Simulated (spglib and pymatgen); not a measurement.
Simulated powder pattern, Cu Kα1, λ = 1.54056 Å (kinematic, ideal powder, no thermal factors, no anomalous dispersion; the 14 strongest lines at most, above 1 %, up to 2θ = 90°):

| 2θ (°) | I/Imax (%) |
|---|---|
| 34.34 | 47 |
| 36.27 | 95 |
| 39.86 | 13 |
| 40.06 | 100 |
| 40.64 | 12 |
| 41.19 | 69 |
| 61.51 | 8.8 |
| 62.77 | 35 |
| 65.37 | 23 |
| 67.00 | 31 |
| 72.38 | 25 |
| 77.00 | 11 |
| 83.74 | 17 |
| 86.47 | 7.9 |

Question: Pick the candidate that matches the pattern.
(A) YbS, Fm-3m (No. 225), a = b = c = 5.6638 Å, α = β = γ = 90.00°
(B) YbRu2, P6₃/mmc (No. 194), a = b = 5.2184 Å, c = 8.8728 Å, α = β = 90.00°, γ = 120.00°
(C) YbZn, Pm-3m (No. 221), a = b = c = 3.6118 Å, α = β = γ = 90.00°
(D) YbO, Fm-3m (No. 225), a = b = c = 4.7491 Å, α = β = γ = 90.00°

Answer: B, YbRu2, P6₃/mmc (No. 194), a = b = 5.2184 Å, c = 8.8728 Å, α = β = 90.00°, γ = 120.00°

Other candidates: YbO, DFT-relaxed, Materials Project mp-1216; YbS, DFT-relaxed, Materials Project mp-1820; YbZn, DFT-relaxed, Materials Project mp-1703.

Coordinates from mp-1102295 of the Materials Project (computed, not measured). By spglib and pymatgen, symprec 0.01 Å.
